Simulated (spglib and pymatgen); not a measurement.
Space group I4/mmm (No. 139); a = 8.770 Å, b = 8.770 Å, c = 5.183 Å, α = 90.00°, β = 90.00°, γ = 90.00°

```csv
atom,site,symmetry,x,y,z
Ca,2a,4/mmm,0.0000,0.0000,0.0000
Mn,8f,..2/m,0.2500,0.2500,0.2500
Al,8i,m2m.,0.0000,0.3334,0.0000
Al,8j,m2m.,0.0000,0.2284,0.5000
```

Question: Do the factor-group analysis of the Γ-point phonons.

Answer: Point group 4/mmm, 13 atoms in the primitive cell, 39 modes. Γ = 2A1g + 2A2g + 2B1g + 2B2g + 2Eg + A1u + 5A2u + 2B1u + 3B2u + 8Eu. Acoustic: A2u + Eu. IR active: 4A2u + 7Eu. Raman active: 2A1g + 2B1g + 2B2g + 2Eg. Silent: 2A2g + A1u + 2B1u + 3B2u. (Labels as in phonopy's character tables, standard setting.)

Structure: Materials Project mp-10878, relaxed with DFT. Worked out with spglib and pymatgen to 0.01 Å.
